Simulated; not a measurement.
composition Li3Si, cell Li48Si16, first heated far above this temperature, then brought to it, held near 10 GPa [in the run: it was liquid; mean temperature 1254 K (target 1250 K); density 1.54 g/cm³, volume -22 % from the start cell's; mean pressure 10.6 GPa against a target of 10; one k-point, which a denser mesh shifts by 0.0 GPa in pressure and 0.04 eV/Å in forces]. The atoms began on random sites, so units and networks may differ from a laboratory melt's. Bonds are counted up to Li-Li 3.54 Å, Li-Si 3.54 Å, Si-Si 3.10 Å.

Task: What distribution of Si-Li-Si angles does the program with PBE give?

Result: mean 105°, standard deviation 29°.
(angle (°), p (1/°)): (1.5, 0.0000); (4.5, 0.0000); (7.5, 0.0000); (10.5, 0.0000); (13.5, 0.0000); (16.5, 0.0000); (19.5, 0.0000); (22.5, 0.0000); (25.5, 0.0000); (28.5, 0.0000); (31.5, 0.0000); (34.5, 0.0000); (37.5, 0.0002); (40.5, 0.0012); (43.5, 0.0032); (46.5, 0.0053); (49.5, 0.0067); (52.5, 0.0080); (55.5, 0.0074); (58.5, 0.0066); (61.5, 0.0048); (64.5, 0.0030); (67.5, 0.0024); (70.5, 0.0022); (73.5, 0.0024); (76.5, 0.0034); (79.5, 0.0044); (82.5, 0.0060); (85.5, 0.0075); (88.5, 0.0096); (91.5, 0.0116); (94.5, 0.0131); (97.5, 0.0148); (100.5, 0.0155); (103.5, 0.0167); (106.5, 0.0163); (109.5, 0.0168); (112.5, 0.0157); (115.5, 0.0148); (118.5, 0.0141); (121.5, 0.0123); (124.5, 0.0114); (127.5, 0.0098); (130.5, 0.0088); (133.5, 0.0079); (136.5, 0.0070); (139.5, 0.0063); (142.5, 0.0057); (145.5, 0.0047); (148.5, 0.0046); (151.5, 0.0041); (154.5, 0.0038); (157.5, 0.0032); (160.5, 0.0026); (163.5, 0.0024); (166.5, 0.0018); (169.5, 0.0014); (172.5, 0.0010); (175.5, 0.0005); (178.5, 0.0002)
